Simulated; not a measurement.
**Sb2S3 in R-3m**

Space group R-3m, hexagonal axes (No. 166); a = 3.9284 Å, b = 3.9284 Å, c = 31.0152 Å, α = 90.00°, β = 90.00°, γ = 120.00°

| atom | site | symmetry | x | y | z |
|---|---|---|---|---|---|
| Sb | 6c | 3m | 0.0000 | 0.0000 | 0.3921 |
| S | 3a | -3m | 0.0000 | 0.0000 | 0.0000 |
| S | 6c | 3m | 0.0000 | 0.0000 | 0.2284 |

The cell is strained by +3 % along [110]; perpendicular directions and fractional coordinates are kept.

Task: What space group results, and how do the sites split?

Result: Monoclinic, point group 2/m (order 4, from 12), Pearson symbol mS10. (No energy is implied.) Sites in one of the equivalent settings:

Space group C2/m (No. 12); a = 6.8041 Å, b = 4.0462 Å, c = 10.5843 Å, α = γ = 90.00°, β = 102.37°

| atom | site | symmetry | x | y | z |
|---|---|---|---|---|---|
| Sb | 4i | m | 0.3921 | 0.0000 | 0.1764 |
| S | 2a | 2/m | 0.0000 | 0.0000 | 0.0000 |
| S | 4i | m | 0.2284 | 0.0000 | 0.6851 |

Relaxed structure: PBE, not spin-polarised, no dispersion term. These elements were put into this structure type; it need not be a real phase. Worked out with spglib and pymatgen to 0.01 Å.
